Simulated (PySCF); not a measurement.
A run for PySCF: R-HF/3-21G on C2H8BN (SMILES BN(C)C).

```python
from pyscf import gto, scf, dft, mp
from pyscf.data.elements import chemcore

mol = gto.M(
    atom='''
    B    -0.57685432    1.47631496   -0.27558322
    N    -0.07218714    0.18476835   -0.27799506
    C     1.27406572   -0.14972284   -0.71549591
    C    -0.83448687   -0.97525433    0.15666852
    H     0.11836742    2.37107692   -0.64945466
    H    -1.69405519    1.66146238    0.10031028
    H     1.79510389    0.75161380   -1.02803098
    H     1.83898219   -0.62280004    0.09445162
    H     1.24594262   -0.85198337   -1.55513060
    H    -0.93006970   -1.70332281   -0.65556927
    H    -1.82816514   -0.66695918    0.47150726
    H    -0.33664347   -1.47519384    0.99402041
    ''',
    basis='3-21g',
    charge=0, spin=0, verbose=3, max_memory=1800)
mf = scf.RHF(mol)
mf.conv_tol = 1e-8
mf.max_cycle = 100
mf.kernel()
if not mf.converged:
    mf = mf.newton().run(mf.mo_coeff, mf.mo_occ)
```

It printed:

```
converged SCF energy = -158.663707006636
```

The run converged.

Cost: around 0.4 core-seconds (rough).
